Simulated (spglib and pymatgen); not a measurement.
# CrO$_{2}$ structure problem

```yaml
crystal:
  lattice:
    - [9.27945, 0.00000, 0.00000]
    - [0.00000, 3.00936, 0.00000]
    - [0.00000, 0.00000, 4.76443]
  atoms:
    - { symbol: Cr, position: [0.63965, 0.75000, 0.52289] }
    - { symbol: Cr, position: [0.36035, 0.25000, 0.47711] }
    - { symbol: Cr, position: [0.86035, 0.25000, 0.02289] }
    - { symbol: Cr, position: [0.13965, 0.75000, 0.97711] }
    - { symbol: O, position: [0.28436, 0.75000, 0.25866] }
    - { symbol: O, position: [0.71564, 0.25000, 0.74134] }
    - { symbol: O, position: [0.21564, 0.25000, 0.75866] }
    - { symbol: O, position: [0.78436, 0.75000, 0.24134] }
    - { symbol: O, position: [0.45261, 0.75000, 0.68040] }
    - { symbol: O, position: [0.54739, 0.25000, 0.31960] }
    - { symbol: O, position: [0.04739, 0.25000, 0.18040] }
    - { symbol: O, position: [0.95261, 0.75000, 0.81960] }
```

Give it as an XYZ file.


```xyz
12
Lattice="9.2795 0.0000 0.0000 0.0000 3.0094 0.0000 0.0000 0.0000 4.7644" Properties=species:S:1:pos:R:3 pbc="T T T"
Cr     5.9356     2.2570     2.4913
Cr     3.3438     0.7523     2.2732
Cr     7.9836     0.7523     0.1091
Cr     1.2959     2.2570     4.6554
O      2.6387     2.2570     1.2324
O      6.6407     0.7523     3.5321
O      2.0010     0.7523     3.6146
O      7.2784     2.2570     1.1498
O      4.2000     2.2570     3.2417
O      5.0795     0.7523     1.5227
O      0.4398     0.7523     0.8595
O      8.8397     2.2570     3.9049
```

Coordinates from mp-1181747 of the Materials Project (computed, not measured). (spglib and pymatgen; tolerance 0.01 Å.)
